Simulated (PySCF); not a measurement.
Gas-phase reaction: GeCl₄ + GeH₃ = 2 GeCl₂ + 3 H

Computed with PySCF (xtb for GFN2) and rigid-rotor harmonic-oscillator thermochemistry at 1 bar. † marks an energy on the PBE0/def2-TZVP geometry and frequencies; other levels use their own. MP2 freezes the core. 6-31G* has spherical d functions here. Open shells (unrestricted): GeH₃ (multiplicity 2), H (multiplicity 2); the rest are closed-shell singlets. GFN2 has no spin-polarisation term. B3LYP is the form with VWN-RPA correlation. Ge: all electrons, no relativistic terms. GeH₃: computed as isolated molecules; such fragments, hydroxides, amides, oligomers or adducts are transient or little studied in the gas. MP2 isn't extrapolated to the basis-set limit; its ΔH°(298 K) is 611.1 kJ in def2-SVP and 616.3 kJ in def2-TZVPP. The harmonic model lacks anharmonicity and excited electronic states, which grow with temperature; levels with a mode under 35 cm⁻¹ are left out.

| level | ΔE electronic, kJ | ΔH°(298 K), kJ | ΔS°(298 K), J/K | ΔG°(1600 K), kJ |
|---|---|---|---|---|
| B3LYP/6-31G* | 592 | 550 | 357 | -44 |
| B3LYP/def2-TZVP† | 605 | 562 | 356 | -32 |
| GFN2-xTB | 514 | 479 | 346 | -94 |
| HF/def2-TZVP† | 546 | 502 | 356 | -92 |
| MP2/def2-SVP† | 654 | 611 | 356 | 17 |
| ωB97M-V/def2-TZVP† | 640 | 597 | 356 | 3 |
ΔH° is lowest at GFN2-xTB and highest at MP2/def2-SVP†. No reference value is set beside these.
